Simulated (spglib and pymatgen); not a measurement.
# GaH7(NF2)2 in C2/m

```cif
data_H28F16Ga4N8
_chemical_formula_sum 'Ga4 H28 N8 F16'
_space_group_name_H-M_alt 'C2/m'
_space_group_IT_number 12
_space_group_name_Hall '-C 2y'
_cell_length_a 10.71618
_cell_length_b 6.85247
_cell_length_c 7.57669
_cell_angle_alpha 90.000
_cell_angle_beta 119.181
_cell_angle_gamma 90.000
loop_
_atom_site_label
_atom_site_type_symbol
_atom_site_symmetry_multiplicity
_atom_site_Wyckoff_symbol
_atom_site_fract_x
_atom_site_fract_y
_atom_site_fract_z
_atom_site_occupancy
Ga1 Ga 2 a 0.00000 0.00000 0.00000 1
Ga2 Ga 2 c 0.50000 0.50000 0.50000 1
H1 H 4 i 0.29170 0.50000 0.07340 1
H2 H 4 i 0.02890 0.50000 0.23360 1
H3 H 8 j 0.18430 0.37960 0.33650 1
H4 H 8 j 0.26260 0.12150 0.14350 1
H5 H 4 i 0.36330 0.00000 0.51130 1
N1 N 4 i 0.20850 0.00000 0.06190 1
N2 N 4 i 0.13170 0.50000 0.35080 1
F1 F 4 g 0.00000 0.27570 0.00000 1
F2 F 4 i 0.06930 0.00000 0.30250 1
F3 F 8 j 0.14030 0.19700 0.64980 1
```

Problem. How many optical modes are there at Γ, of which symmetry, and which show in IR and Raman spectra?

Solution. Point group 2/m, 28 atoms in the primitive cell, 84 modes. Γ = 22Ag + 17Bg + 18Au + 27Bu. Acoustic: Au + 2Bu. IR active: 17Au + 25Bu. Raman active: 22Ag + 17Bg. Silent: none. (Labels as in phonopy's character tables, standard setting.)

Structure: Materials Project mp-760697, relaxed with DFT. Worked out with spglib and pymatgen to 0.01 Å.
